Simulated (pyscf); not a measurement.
H₃C–CH(CH₃)–Al(Cl)–Cl + HCl → H₃C–CH₂–CH₃ + Cl–Al(Cl)–Cl (four-centre exchange; singlet surface; Al–C, Cl–H broken, C–H, Al–Cl formed). Structures and frequencies: ωB97X-D3(BJ)/def2-SVP in PySCF. Energies in kcal/mol from the separated reactants.

```
level                   barrier  reaction energy
----------------------  -------  ---------------
ωB97X-D3(BJ)/def2-TZVP        …                …
PBE/def2-TZVP               0.8            -39.3
r²SCAN/def2-TZVP           -1.2            -41.5
M06-2X/def2-TZVP            2.4            -39.8
ωB97M-D3(BJ)/def2-TZVP        …            -39.7
HF/def2-TZVP               21.4            -46.5
```

Problem. Complete the blanks.

Solution. 
- ωB97X-D3(BJ)/def2-TZVP, barrier: 0.4
- ωB97X-D3(BJ)/def2-TZVP, reaction energy: -40.3
- ωB97M-D3(BJ)/def2-TZVP, barrier: 3.5

On the reactant side the descent ends in an adduct with a Al–Cl contact, 11.2 kcal/mol under the separated species and 11.6 kcal/mol under the saddle at ωB97X-D3(BJ)/def2-TZVP. On the product side the descent ends in a complex, 6.1 kcal/mol under the separated species and 46.8 kcal/mol under the saddle at ωB97X-D3(BJ)/def2-TZVP. At r²SCAN the saddle lies under the separated reactants, which points to a path from their complex (located at ωB97X-D3(BJ) alone). What is counted as formed (Al–Cl) is already present as a longer contact in the reactant adduct; forming that adduct is a step of its own. This is the saddle that the search found; another between the same sides may lie lower.
